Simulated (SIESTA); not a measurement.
# Sensitivity of a calculation on Cs2AgBiBr6 (Fm-3m, 10 atoms in the cell) to its settings

```yaml
crystal:
  lattice:
    - [0.00000, 5.87684, 5.87684]
    - [5.87684, 0.00000, 5.87684]
    - [5.87684, 5.87684, 0.00000]
  atoms:
    - { symbol: Cs, position: [0.75000, 0.75000, 0.75000] }
    - { symbol: Cs, position: [0.25000, 0.25000, 0.25000] }
    - { symbol: Ag, position: [0.50000, 0.50000, 0.50000] }
    - { symbol: Bi, position: [0.00000, 0.00000, 0.00000] }
    - { symbol: Br, position: [0.74919, 0.25081, 0.25081] }
    - { symbol: Br, position: [0.25081, 0.74919, 0.74919] }
    - { symbol: Br, position: [0.25081, 0.74919, 0.25081] }
    - { symbol: Br, position: [0.74919, 0.25081, 0.74919] }
    - { symbol: Br, position: [0.25081, 0.25081, 0.74919] }
    - { symbol: Br, position: [0.74919, 0.74919, 0.25081] }
```

Base run A: GGA PBE, numerical atomic orbitals DZP, PseudoDojo PBE standard norm-conserving potentials (rewritten from UPF to PSML) in SIESTA, self-consistent single point.

Its settings: XC.functional = GGA; XC.authors = PBE; potentials = PseudoDojo PBE standard; PAO.BasisSize = DZP; PAO.EnergyShift = 0.01 Ry; MeshCutoff = 300 Ry; kgrid.MonkhorstPack = 3 3 3 shifted by 0.5 0.5 0.5; OccupationFunction = FD; ElectronicTemperature = 10 K; MaxSCFIterations = 150; SCF.Mixer.Method = Pulay; SCF.Mixer.Weight = 0.2; SCF.Mixer.History = 6; SCF.DM.Tolerance = 1.0E-04.

The starting cell comes from a database of computed structures (which also holds hypothetical and non-ambient phases and stackings), without a prior relaxation at this level. Its lattice was rescaled by a random factor within 2.5 % of one. Spin-orbit coupling is off. Values carry the incompleteness of an atom-centred basis. The basis of the alkali or alkaline-earth atoms may lack their empty d shell, which can raise the gap. The shifted mesh does not hold Γ, so a gap read on it misses any band edge there.

ΔF is the free energy per atom less that of run A. A dash stands where there is no value to compare (another energy zero or no entropy term, no result, no spin, no clean gap, or a mesh too coarse for one). Absolute energies have different zeros for different potentials, functionals, Hubbard and dispersion terms and are not compared across them.

Runs E sample the zone with one or two k-points, far too few for so small a cell.

Run A gave: pressure (GPa) -2.03; largest force (eV/Å) 0.002; gap on the mesh (eV) 1.547; k-points 18; valence electrons 94.

Runs:
- B: 2 x 1 x 1 supercell, mesh divided and rounded up; kgrid.MonkhorstPack: 3 3 3 shifted by 0.5 0.5 0.5 → 2 3 3 shifted by 0.5 0.5 0.5
- C: MeshCutoff: 300 Ry → 210 Ry
- D: SCF.DM.Tolerance: 1.0E-04 → default; SCF.DM.Converge: default → false; SCF.H.Converge: default → false; SCF.FreeE.Converge: default → true; SCF.FreeE.Tolerance: default → 1.0E-03 eV
- E: kgrid.MonkhorstPack: 3 3 3 shifted by 0.5 0.5 0.5 → 1 1 1
- F: lattice scaled by 1.03; MeshCutoff: 300 Ry → 180 Ry
- G: PAO.EnergyShift: 0.01 Ry → 0.0005 Ry
- H: PAO.BasisSize: DZP → TZP
- I: MaxSCFIterations: 150 → 300; SCF.Mixer.History: 6 → 3
- J: XC.authors: PBE → WC [GGA WC]

Q: What does run C change against A?

A: The free energy goes down by 2.3 meV/atom, the pressure moves little (-2.03 to -2.01 GPa), the largest force goes from 0.002 to 0.008 eV/Å and the gap on the mesh moves little (1.547 to 1.546 eV).

Q: What does run F change against A?

A: The free energy rises by 61.8 meV/atom, the pressure goes from -2.03 to -3.29 GPa, the largest force goes from 0.002 to 0.247 eV/Å and the gap on the mesh goes from 1.547 to 1.530 eV.

```tsv
run	ΔF (meV/atom)	pressure (GPa)	largest force (eV/Å)	gap on the mesh (eV)	k-points	valence electrons
A	0.00	-2.03	0.002	1.547	18	94
B	-0.10	-2.03	0.002	1.599	9	188
C	-2.3	-2.01	0.008	1.546	18	94
D	0.01	-2.03	0.007	1.551	18	94
E	182.9	0.25	0.641	–	1	94
F	61.8	-3.29	0.247	1.530	18	94
G	-612.9	-0.79	0.017	1.576	18	94
H	–	-2.23	0.005	1.525	18	94
I	0.00	-2.03	0.002	1.547	18	94
J	–	-3.18	0.022	1.441	18	94
```
